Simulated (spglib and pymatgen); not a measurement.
The cell below is in an arbitrary setting: basis, origin, orientation and order of atoms are not standard.

```
CELL_PARAMETERS angstrom
      6.99455    16.36342   -11.17617
      1.47368     9.81257    -4.46675
      3.76413    -0.92787     0.99724
ATOMIC_POSITIONS crystal
  F  0.91088 0.53757 0.76993
  F  0.41088 0.53757 0.76993
  F  0.81637 0.53757 0.26993
  F  0.22186 0.53757 0.76993
  F  0.00685 0.53757 0.26993
  F  0.72186 0.53757 0.76993
  F  0.62589 0.53757 0.26993
  K  0.13176 0.53757 0.26993
  K  0.31637 0.53757 0.26993
  K  0.50098 0.53757 0.26993
  Ni 0.72084 0.53757 0.26993
  Ni 0.91190 0.53757 0.26993
```

### Question
Determine the space group and list the independent atoms.

### Answer
Tetragonal, point group 4/mmm, Pearson symbol tI24; the primitive cell holds 12 atoms. Sites, in one of the equivalent choices of origin:

Space group I4/mmm (No. 139); a = 4.003 Å, b = 4.003 Å, c = 21.014 Å, α = 90.00°, β = 90.00°, γ = 90.00°

| atom | site | symmetry | x | y | z |
|---|---|---|---|---|---|
| K | 4e | 4mm | 0.0000 | 0.0000 | 0.3154 |
| K | 2b | 4/mmm | 0.0000 | 0.0000 | 0.5000 |
| Ni | 4e | 4mm | 0.0000 | 0.0000 | 0.0955 |
| F | 2a | 4/mmm | 0.0000 | 0.0000 | 0.0000 |
| F | 8g | 2mm. | 0.0000 | 0.5000 | 0.0945 |
| F | 4e | 4mm | 0.0000 | 0.0000 | 0.1905 |

Structure: Materials Project mp-560449, relaxed with DFT. Worked out with spglib and pymatgen to 0.01 Å.
